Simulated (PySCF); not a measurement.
Gas-phase reaction: 3 HSiNH2 + 3 SiH4 ⇌ 2 trisilylamine + NH3

Method: PySCF energies plus ideal-gas RRHO corrections (1 bar). † marks an energy on the PBE0/def2-TZVP geometry and frequencies; other levels use their own. 6-31G* has spherical d functions here. All species are closed-shell singlets. B3LYP is the form with VWN-RPA correlation. HSiNH2: computed as isolated molecules; such fragments, hydroxides, amides, oligomers or adducts are transient or little studied in the gas.

```tsv
level	ΔH°(298 K), kJ
B3LYP/6-31G*	…
B3LYP/def2-TZVP†	…
HF/def2-TZVP†	-616
PBE0/def2-TZVP	-608
ωB97M-V/def2-TZVP†	-611
```

Q: Complete the blanks.

A: 
- B3LYP/6-31G*, ΔH°(298 K), kJ: -514
- B3LYP/def2-TZVP†, ΔH°(298 K), kJ: -548
